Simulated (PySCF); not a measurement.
Gas-phase reaction: 4 SiH2 + H2 ⇌ i-Si4H10

Method: PySCF energies plus ideal-gas RRHO corrections (1 bar). † marks an energy on the PBE0/def2-TZVP geometry and frequencies; other levels use their own. MP2 and CCSD(T) freeze the core. 6-31G* has spherical d functions here. All species are closed-shell singlets. B3LYP is the form with VWN-RPA correlation. MP2 isn't extrapolated to the basis-set limit; its ΔH°(298 K) is -952.5 kJ in def2-SVP and -972.4 kJ in def2-TZVPP. CCSD(T) isn't extrapolated to the basis-set limit. The harmonic model lacks anharmonicity and excited electronic states, which grow with temperature; levels with a mode under 35 cm⁻¹ are left out. Internal rotation in i-Si4H10 is treated as a harmonic vibration of one conformer, which makes the entropy rough.

ΔH° and ΔS° at 298 K: B3LYP/def2-TZVP† -880 kJ, -551 J/K; CCSD(T)/def2-SVP† -885 kJ, -551 J/K; HF/6-31G* -843 kJ, -556 J/K; M06-2X/def2-TZVP† -911 kJ, -551 J/K; MP2/def2-SVP† -952 kJ, -551 J/K.

Q: With the heat capacities included, give log10 K (1 bar) at 600, 800, 1400, 2000, 2500 K from B3LYP/def2-TZVP†, CCSD(T)/def2-SVP†, HF/6-31G*, M06-2X/def2-TZVP†, MP2/def2-SVP†.

A: 
| T (K) | B3LYP/def2-TZVP† | CCSD(T)/def2-SVP† | HF/6-31G* | M06-2X/def2-TZVP† | MP2/def2-SVP† |
|---|---|---|---|---|---|
| 600 | 47.8 | 48.3 | 44.3 | 50.6 | 54.2 |
| 800 | 28.8 | 29.2 | 26.1 | 30.9 | 33.6 |
| 1400 | 4.9 | 5.1 | 3.1 | 6.1 | 7.6 |
| 2000 | -4.3 | -4.2 | -5.8 | -3.5 | -2.4 |
| 2500 | -8.4 | -8.3 | -9.7 | -7.8 | -6.9 |
